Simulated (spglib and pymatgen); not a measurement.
## EuAl₃Cu₂ in P6/mmm

Space group P6/mmm (No. 191); a = 5.4197 Å, b = 5.4197 Å, c = 4.0701 Å, α = 90.00°, β = 90.00°, γ = 120.00°

| atom | site | symmetry | x | y | z |
|---|---|---|---|---|---|
| Eu | 1a | 6/mmm | 0.0000 | 0.0000 | 0.0000 |
| Al | 3g | mmm | 0.5000 | 0.5000 | 0.5000 |
| Cu | 2c | -6m2 | 0.3333 | 0.6667 | 0.0000 |

What layers does a cut along (101) meet, and what is the surface unit cell?

Surface mesh 5.420 Å × 6.778 Å, angle 113.6°, area 33.67 Å². The stacking repeats (up to a lateral shift) every 3.075 Å. Layers (atoms within 0.1 Å grouped), per mesh:

```tsv
layer	height (Å)	atoms	gap to next (Å)
1	0.00	Cu	0.51
2	0.51	Al	0.51
3	1.02	Cu	1.02
4	2.05	Al2 Eu	1.02
```

The structure is the DFT-relaxed one (GGA, GGA+U or r2SCAN) of Materials Project entry mp-1025136. Worked out with spglib and pymatgen to 0.01 Å.
